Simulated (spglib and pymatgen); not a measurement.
Space group P4/nmm, origin choice 1 (No. 129); a = b = 4.047 Å, c = 8.259 Å, α = β = γ = 90.00°

```tsv
atom	site	symmetry	x	y	z
Ho	2c	4mm	0.5000	0.0000	0.2732
Se	2c	4mm	0.0000	0.5000	0.3699
Se	2a	-4m2	0.0000	0.0000	0.0000
```

All Se atoms are moved by 0.15 Å along [100], the rest is kept.

Task: Give the symmetry of the changed crystal and its independent sites.

Result: Orthorhombic, point group mm2 (order 4, from 16), Pearson symbol oP6. Geometry alone; nothing is said of energy. Sites in one of the equivalent settings:

Space group Pmn2₁ (No. 31); a = 4.0471 Å, b = 8.2589 Å, c = 4.0471 Å, α = 90.00°, β = 90.00°, γ = 90.00°

```tsv
atom	site	symmetry	x	y	z
Ho	2a	m..	0.0000	0.2732	0.5000
Se	2a	m..	0.5000	0.3699	0.0371
Se	2a	m..	0.0000	0.0000	0.0371
```

Structure: Materials Project mp-1018728, relaxed with DFT. Analysis: spglib and pymatgen, 0.01 Å.
